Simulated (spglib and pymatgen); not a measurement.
Nd2Ta2Cl2O7: one structure

An unreduced description of a crystal follows.

```xyz
13
Lattice="15.5606 0.0000 0.0000 10.5876 1.9774 -6.3615 -2.8073 0.0000 6.3615" Properties=species:S:1:pos:R:3 pbc="T T T"
Cl    19.9290     1.6646    -4.6499
Cl    11.9255     1.6646     0.8777
Nd    13.3925     1.6646    -2.9323
Nd    18.4619     1.6646    -0.8400
O     22.8735     1.6646    -2.8603
O     17.0940     1.6646    -2.9239
O     14.7605     1.6646    -0.8484
O     20.7933     1.6646    -1.4470
O      8.9810     1.6646    -0.9119
O     11.0612     1.6646    -2.3252
O      9.5506     1.6646    -5.0668
Ta     9.2516     1.6646    -3.1637
Ta     7.0422     1.6646    -0.6085
```

Question: Find the space group, the conventional cell and the occupied Wyckoff positions.

Answer: Monoclinic, point group 2/m, Pearson symbol mS26; the primitive cell holds 13 atoms. Sites, in one of the equivalent choices of origin:

Space group C2/m (No. 12); a = 15.561 Å, b = 3.955 Å, c = 6.953 Å, α = γ = 90.00°, β = 113.81°

```tsv
atom	site	symmetry	x	y	z
Nd	4i	m	0.1926	0.5000	0.1645
Ta	4i	m	0.0348	0.0000	0.7992
Cl	4i	m	0.3212	0.0000	0.4345
O	4i	m	0.4545	0.0000	0.1631
O	4i	m	0.0812	0.0000	0.1531
O	2c	2/m	0.5000	0.5000	0.5000
O	4i	m	0.3252	0.5000	0.0690
```

Structure: Materials Project mp-559243, relaxed with DFT. Worked out with spglib and pymatgen to 0.01 Å.
